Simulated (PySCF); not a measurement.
Gas-phase reaction: ZnF2 + 2 HF ⇌ ZnH2 + 4 F

Method: PySCF energies plus ideal-gas RRHO corrections (1 bar). † marks an energy on the PBE0/def2-TZVP geometry and frequencies; other levels use their own. CCSD(T) freezes the core. 6-31G* has spherical d functions here. Open shells (unrestricted): F (multiplicity 2, electronic degeneracy 6); the rest are closed-shell singlets. Spin-orbit splitting is ignored; it lowers the true energy and changes the entropy of F. B3LYP is the form with VWN-RPA correlation. Zn: all electrons, no relativistic terms. ZnH2: computed as isolated molecules; such fragments, hydroxides, amides, oligomers or adducts are transient or little studied in the gas. CCSD(T) isn't extrapolated to the basis-set limit; its ΔH°(298 K) is 1364.2 kJ in def2-SVP and 1459.8 kJ in def2-TZVPP. The harmonic model lacks anharmonicity and excited electronic states, which grow with temperature; levels with a mode under 35 cm⁻¹ are left out.

ΔH° and ΔS° at 298 K: B3LYP/6-31G* 1437 kJ, 243 J/K; BLYP/def2-TZVP† 1493 kJ, 242 J/K; CCSD(T)/def2-TZVPP† 1460 kJ, 242 J/K; HF/def2-TZVP† 968 kJ, 242 J/K.

**Question.** With the heat capacities included, give log10 K (1 bar) at 500, 600, 1200, 1400, 2000 K from B3LYP/6-31G*, BLYP/def2-TZVP†, CCSD(T)/def2-TZVPP†, HF/def2-TZVP†.

**Answer.** 
```
T (K)  B3LYP/6-31G*  BLYP/def2-TZVP†  CCSD(T)/def2-TZVPP†  HF/def2-TZVP†
-----  ------------  ---------------  -------------------  -------------
500          -137.3           -143.2               -139.8          -88.4
600          -112.2           -117.2               -114.3          -71.5
1200          -49.4            -51.9                -50.5          -29.1
1400          -40.4            -42.6                -41.3          -23.0
2000          -24.0            -25.6                -24.8          -11.9
```
